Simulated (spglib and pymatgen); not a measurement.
Ca₂H₃Br in P-3m1

Space group P-3m1 (No. 164); a = b = 3.9029 Å, c = 6.8535 Å, α = β = 90.00°, γ = 120.00°

```tsv
atom	site	symmetry	x	y	z
Ca	2d	3m.	0.6667	0.3333	0.1858
H	2d	3m.	0.3333	0.6667	0.1495
H	1a	-3m.	0.0000	0.0000	0.0000
Br	1b	-3m.	0.0000	0.0000	0.5000
```

### Question
Expand the sites to the full conventional cell.

### Answer
6 atoms, in fractional coordinates:

| atom | x | y | z |
|---|---|---|---|
| Ca | 0.3333 | 0.6667 | 0.8142 |
| Ca | 0.6667 | 0.3333 | 0.1858 |
| H | 0.3333 | 0.6667 | 0.1495 |
| H | 0.6667 | 0.3333 | 0.8505 |
| H | 0.0000 | 0.0000 | 0.0000 |
| Br | 0.0000 | 0.0000 | 0.5000 |

The structure is the DFT-relaxed one (GGA, GGA+U or r2SCAN) of Materials Project entry mp-1018656. Worked out with spglib and pymatgen to 0.01 Å.
